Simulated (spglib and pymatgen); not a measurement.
YSiIr structure problem

```cif
data_Ir4Si4Y4
_chemical_formula_sum 'Y4 Si4 Ir4'
_space_group_name_H-M_alt 'Pnma'
_space_group_IT_number 62
_space_group_name_Hall '-P 2ac 2n'
_cell_length_a 6.85233
_cell_length_b 4.22177
_cell_length_c 7.43634
_cell_angle_alpha 90.000
_cell_angle_beta 90.000
_cell_angle_gamma 90.000
loop_
_space_group_symop_operation_xyz
  'x, y, z'
  '-x, -y, -z'
  '-x+1/2, -y, z+1/2'
  'x+1/2, y, -z+1/2'
  'x+1/2, -y+1/2, -z+1/2'
  '-x+1/2, y+1/2, z+1/2'
  '-x, y+1/2, -z'
  'x, -y+1/2, z'
loop_
_atom_site_label
_atom_site_type_symbol
_atom_site_symmetry_multiplicity
_atom_site_Wyckoff_symbol
_atom_site_fract_x
_atom_site_fract_y
_atom_site_fract_z
_atom_site_occupancy
Y1 Y 4 c 0.00173 0.25000 0.81258 1
Si1 Si 4 c 0.29993 0.25000 0.10907 1
Ir1 Ir 4 c 0.15623 0.25000 0.43346 1
```

### Question
Compute the powder pattern for Cu Kα radiation (λ = 1.54184 Å).

### Answer
Simulated powder pattern, Cu Kα, λ = 1.54184 Å (kinematic, ideal powder, no thermal factors, no anomalous dispersion; the 30 strongest lines at most, above 1 %, up to 2θ = 90°):

```
2θ (°)  I/Imax (%)    hkl
------  ----------  -----
17.60           45  (101)
23.93           11  (002)
27.29           28  (102)
27.56          100  (111)
28.69           10  (201)
33.69           52  (210)
34.71           84  (112)
35.63           23  (202)
35.85           55  (211)
38.63           17  (103)
41.35           57  (301)
41.75           29  (212)
42.28           62  (013)
42.84           49  (020)
45.15           21  (203)
50.89           14  (104)
51.54           11  (122)
51.72           12  (312)
56.91           12  (222)
59.04          9.9  (123)
59.40          9.2  (402)
59.55           14  (411)
61.06           37  (321)
63.99           16  (223)
66.68           11  (015)
68.65           11  (124)
68.80           42  (314)
73.23          9.7  (132)
73.80           13  (511)
78.09           11  (033)
```

The structure is the DFT-relaxed one (GGA, GGA+U or r2SCAN) of Materials Project entry mp-1102268. Worked out with spglib and pymatgen to 0.01 Å.
